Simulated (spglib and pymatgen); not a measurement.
The cell below is in an arbitrary setting: basis, origin, orientation and order of atoms are not standard.

```
CELL_PARAMETERS angstrom
      7.09902     3.70271     4.38094
     -3.27955    -0.97591     3.44689
      5.68452    -0.87781     5.16001
ATOMIC_POSITIONS crystal
  Ag 0.28866 0.76788 0.28267
  Ag 0.95532 0.10121 0.11601
  Nd 0.62199 0.43454 0.63919
  Nd 0.62199 0.43454 0.13919
  Pb 0.95532 0.10121 0.52543
  Pb 0.28866 0.76788 0.69209
```

**Question.** Reduce this cell to its standard setting and name the space group.

**Answer.** Hexagonal, point group 6mm, Pearson symbol hP6; the primitive cell holds 6 atoms. Sites, in one of the equivalent choices of origin:

Space group P6₃mc (No. 186); a = b = 4.8568 Å, c = 7.7272 Å, α = β = 90.00°, γ = 120.00°

```csv
atom,site,symmetry,x,y,z
Nd,2a,3m.,0.0000,0.0000,0.0113
Ag,2b,3m.,0.6667,0.3333,0.3214
Pb,2b,3m.,0.3333,0.6667,0.2308
```

The structure is the DFT-relaxed one (GGA, GGA+U or r2SCAN) of Materials Project entry mp-20880. Worked out with spglib and pymatgen to 0.01 Å.
